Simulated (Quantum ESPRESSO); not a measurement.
# Several settings converged on Ca (Fm-3m, 1 atom in the cell)

```xyz
1
Lattice="0.0000 2.7984 2.7984 2.7984 0.0000 2.7984 2.7984 2.7984 0.0000" Properties=species:S:1:pos:R:3 pbc="T T T"
Ca     0.0000     0.0000     0.0000
```

Base method: PBEsol, PseudoDojo standard norm-conserving (PBESOL) pseudopotentials (plane waves; Quantum ESPRESSO).

Base settings: ecutwfc = 70 Ry; occupations = smearing; smearing = gauss; degauss = 0.0073499 Ry; potentials = {Ca: Ca.upf}; K_POINTS = automatic 10 10 10 0 0 0; conv_thr = 1e-09 Ry.

The count of work is k-points × plane waves × bands × iterations; it is no time. 

**The k-point mesh at a smearing width of 0.05 eV**

In this ladder: degauss = 0.0036749 Ry.

The second cell is the first with its lattice scaled by 0.98.

| K_POINTS | free energy less the last step's (meV/atom) | energy of the compressed cell less the first (meV/atom) | pressure (GPa) | count of work / last |
|---|---|---|---|---|
| automatic 4 4 4 0 0 0 | -64.98 | -10.28 | -1.15 | 0.016 |
| automatic 5 5 5 0 0 0 | 5.27 | -17.02 | -1.49 | 0.028 |
| automatic 6 6 6 0 0 0 | 28.18 | -15.57 | -1.39 | 0.039 |
| automatic 8 8 8 0 0 0 | 0.54 | -13.28 | -1.28 | 0.070 |
| automatic 9 9 9 0 0 0 | 2.34 | -11.53 | -1.18 | 0.084 |
| automatic 11 11 11 0 0 0 | -0.35 | -12.94 | -1.26 | 0.14 |
| automatic 14 14 14 0 0 0 | -0.46 | -12.57 | -1.23 | 0.25 |
| automatic 20 20 20 0 0 0 | 0.03 | -12.50 | -1.23 | 0.62 |
| automatic 24 24 24 0 0 0 | 0.00 | -12.45 | -1.23 | 1.0 |

Coarsest K_POINTS that holds the energy of the compressed cell less the first within 2 meV/atom of the last step, with all finer ones: automatic 8 8 8 0 0 0, at 0.070 of the last step's count of work; the step before is off by 3.1 meV/atom.

Coarsest K_POINTS that holds the pressure within 0.1 GPa of the last step, with all finer ones: automatic 8 8 8 0 0 0, at 0.070 of the last step's count of work; the step before is off by 0.16 GPa.

Coarsest K_POINTS that holds the free energy within 1 meV/atom of the last step, with all finer ones: automatic 11 11 11 0 0 0, at 0.14 of the last step's count of work; the step before is off by 2.3 meV/atom.

The energy difference between the two cells stays within 1 meV/atom of the last step's from automatic 8 8 8 0 0 0 on, the total only from automatic 11 11 11 0 0 0 on: much of the error is common to both cells and cancels.

**The width of Gaussian smearing**

In this ladder: K_POINTS = automatic 16 16 16 0 0 0.

Narrow widths need finer meshes than wide ones, so the last steps can hold mesh noise.

```csv
degauss,free energy less the last step's (meV/atom),energy extrapolated to zero width less the last step's (meV/atom)
0.073499 Ry,-305.93,-5.10
0.036749 Ry,-77.18,-2.40
0.02205 Ry,-28.88,-2.43
0.0147 Ry,-13.25,-1.15
0.0073499 Ry,-2.82,-0.06
0.0036749 Ry,0.00,0.00
```

Widest degauss that holds the energy extrapolated to zero width within 2 meV/atom of the last step, with all finer ones: 0.0147 Ry; the step before is off by 2.4 meV/atom.

Widest degauss that holds the free energy within 5 meV/atom: not settled: the last two steps still differ by 2.8 meV/atom, over half the tolerance, so the ladder does not show it.

The extrapolation to zero width removes most of the smearing's effect on the energy.

**The mesh under tetrahedron occupations**

In this ladder: occupations = tetrahedra_opt; smearing = default; degauss = default.

| K_POINTS | free energy less the last step's (meV/atom) | pressure (GPa) | count of work / last |
|---|---|---|---|
| automatic 4 4 4 0 0 0 | -17.44 | -1.61 | 0.019 |
| automatic 5 5 5 0 0 0 | 3.58 | -1.50 | 0.024 |
| automatic 7 7 7 0 0 0 | 7.31 | -1.36 | 0.048 |
| automatic 8 8 8 0 0 0 | 7.50 | -1.34 | 0.070 |
| automatic 10 10 10 0 0 0 | 4.07 | -1.30 | 0.11 |
| automatic 12 12 12 0 0 0 | 4.09 | -1.27 | 0.17 |
| automatic 15 15 15 0 0 0 | 1.43 | -1.25 | 0.29 |
| automatic 19 19 19 0 0 0 | 0.73 | -1.24 | 0.53 |
| automatic 24 24 24 0 0 0 | 0.00 | -1.23 | 1.0 |

Coarsest K_POINTS that holds the free energy within 5 meV/atom of the last step, with all finer ones: automatic 10 10 10 0 0 0, at 0.11 of the last step's count of work; the step before is off by 7.5 meV/atom.

Coarsest K_POINTS that holds the pressure within 0.05 GPa of the last step, with all finer ones: automatic 12 12 12 0 0 0, at 0.17 of the last step's count of work; the step before is off by 0.07 GPa.

Two neighbours can agree and both be off: automatic 7 7 7 0 0 0 and automatic 8 8 8 0 0 0 differ by 0.19 meV/atom in the free energy, yet lie about 7.5 meV/atom from the last step.

On the base run: the starting cell has typed, rounded lattice constants, without a prior relaxation at this level. Its lattice was rescaled by up to half a per cent.
